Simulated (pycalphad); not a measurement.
## Phase fractions of Al-63.34Sn (wt.%)

Computed with pycalphad from the COST 507 light-alloy database (1999), at 1 atm. The database dates from 1999; later assessments differ in places, in temperatures and in the compounds included. Amounts are mole fractions of atoms.

| T (K) | liquid | fcc | bct (Sn) |
|---|---|---|---|
| 875 | 1.000 | - | - |
| 825 | 0.478 | 0.522 | - |
| 775 | 0.386 | 0.614 | - |
| 725 | 0.344 | 0.656 | - |
| 675 | 0.320 | 0.680 | - |
| 625 | 0.305 | 0.695 | - |
| 575 | 0.295 | 0.705 | - |
| 525 | 0.289 | 0.711 | - |
| 475 | - | 0.716 | 0.284 |
| 425 | - | 0.717 | 0.283 |
| 375 | - | 0.718 | 0.282 |
